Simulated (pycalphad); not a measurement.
## Phase fractions of Cr-90.8Zn (at.%)

All values are pycalphad results on the COST 507 light-alloy database (1999) (1 atm), not direct measurements. No gas phase is included, though pure Zn would boil below 1027 °C. These are 1990s assessments: newer ones move some temperatures and phases. Phase fractions are per mole of atoms. Kinetics are ignored, which matters at the lower temperatures.

```csv
T (°C),LIQUID,BCC_A2,CRZN13
1027,1.000,-,-
977,0.982,0.018,-
927,0.966,0.034,-
877,0.953,0.047,-
827,0.943,0.057,-
777,0.934,0.066,-
727,0.928,0.072,-
677,0.922,0.078,-
627,0.918,0.082,-
577,0.915,0.085,-
527,0.913,0.087,-
477,-,0.022,0.978
427,-,0.022,0.978
377,-,0.022,0.978
327,-,0.022,0.978
277,-,0.022,0.978
227,-,0.022,0.978
177,-,0.022,0.978
127,-,0.022,0.978
77,-,0.022,0.978
```

Database names, with the compositions (at.%) that they take in these runs: CRZN13: Zn 93 Cr 7. BCC_A2 is bcc.
